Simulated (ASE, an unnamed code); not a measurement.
One thermal frame of Al (fcc), cell Al108, begun in the crystal structure [in the CHGNet run: it stayed crystalline; mean temperature 302 K (target 300 K); density 2.54 g/cm³, volume +6 % from the start crystal's], 300 K, computed in the unnamed code (plane waves, PAW) at several levels on the same positions and k-sampling (one point, (1/4, 1/4, 1/4)); no spin polarisation or spin-orbit coupling.

The frame comes from MD with CHGNet (ASE). The base level is PBE (cutoff 420 eV), whose static pressure on this k-sampling is -1.4 GPa. On the run's last frame a denser k-mesh moved the forces by 0.042 eV/Å rms, the static pressure by 0.10 GPa and the free energy by -4 meV/atom, which is about how far such values are converged. CHGNet's forces on these frames are only 0.55 times the DFT ones, so the atoms are displaced more than DFT's own dynamics would at this temperature. That check is the base level's. Differences between levels on one k-sampling err less than the absolute values. Cutoffs of the other levels: 500 eV for r2SCAN, the files' default (420 eV for most) otherwise. Volume per atom 17.67 Å³.

```csv
level,static pressure less the base's (GPa),rms force change from the base (eV/Å),cost
PBE,0,0,(base)
r2SCAN,?,0.03,roughly 90 core-seconds
```

### Question
Some entries are withheld; supply them.

### Answer

- r2SCAN, static pressure less the base's (GPa): -2.7

The unnamed code is an electronic-structure program.
